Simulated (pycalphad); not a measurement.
Computed with pycalphad from the COST 507 light-alloy database (1999), at 1 atm. The database dates from 1999; later assessments differ in places, in temperatures and in the compounds included. Phase fractions are per mole of atoms.

**Question.** Give the equilibrium state of Al-4.41Zn-2.55Sn (at.%) at 380 K.

**Answer.** fcc, fraction 0.949, with 2.0 Zn, <0.01 Sn at.%; bct (Sn), fraction 0.026, with 0.33 Zn, 99.52 Sn at.%; hcp (Zn), fraction 0.025, with 99.86 Zn, <0.01 Sn at.%.

**Question.** Give the equilibrium state of Al-4.41Zn-2.55Sn (at.%) at 760 K.

**Answer.** fcc, fraction 0.955, with 3.9 Zn, 0.09 Sn at.%; liquid, fraction 0.045, with 16.1 Zn, 55.1 Sn at.%.
